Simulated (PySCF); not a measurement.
Gas-phase reaction: 2 SiH4 + C3H4 (allene) → 2 H2CSiH2 + CH4

Method: PySCF energies plus ideal-gas RRHO corrections (1 bar). † marks an energy on the PBE0/def2-TZVP geometry and frequencies; other levels use their own. 6-31G* has spherical d functions here. All species are closed-shell singlets. H2CSiH2: computed as isolated molecules; such fragments, hydroxides, amides, oligomers or adducts are transient or little studied in the gas.

PBE0/def2-TZVP gives ΔH°(298 K) = 68 kJ.

Question: What do HF/6-31G*, BLYP/def2-TZVP†, HF/def2-TZVP† give?

Answer: HF/6-31G*: 130 kJ; BLYP/def2-TZVP†: 74 kJ; HF/def2-TZVP†: 129 kJ. For scale, ΔH°(298 K) is 68 kJ at this level, 74 kJ at ωB97M-V/def2-TZVP†, and runs from 52 to 171 kJ over the 20 levels computed († marks an energy on the PBE0/def2-TZVP geometry).
